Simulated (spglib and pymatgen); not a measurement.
Simulated powder pattern, Cu Kα, λ = 1.54184 Å (kinematic, ideal powder, no thermal factors, no anomalous dispersion; the 14 strongest lines at most, above 1 %, up to 2θ = 90°):

```
2θ (°)  I/Imax (%)
------  ----------
29.93          2.6
36.88          100
42.85           53
53.15          1.0
62.20           33
74.56           36
78.49           11
```

Task: Which structure gives this pattern?
A) PrSi2Rh, Cmcm (No. 63), a = 4.2948 Å, b = 16.8091 Å, c = 4.1856 Å, α = β = γ = 90.00°
B) Pr(SiRh)2, I4/mmm (No. 139), a = b = 4.1065 Å, c = 10.1823 Å, α = β = γ = 90.00°
C) PrRh3C, Pm-3m (No. 221), a = b = c = 4.2214 Å, α = β = γ = 90.00°
D) LuRh3C, Pm-3m (No. 221), a = b = c = 4.1155 Å, α = β = γ = 90.00°

Result: C, PrRh3C, Pm-3m (No. 221), a = b = c = 4.2214 Å, α = β = γ = 90.00°

Other candidates: LuRh3C, DFT-relaxed, Materials Project mp-10699; Pr(SiRh)2, DFT-relaxed, Materials Project mp-4815; PrSi2Rh, DFT-relaxed, Materials Project mp-1079815.

The structure is the DFT-relaxed one (GGA, GGA+U or r2SCAN) of Materials Project entry mp-10708. Analysis: spglib and pymatgen, 0.01 Å.
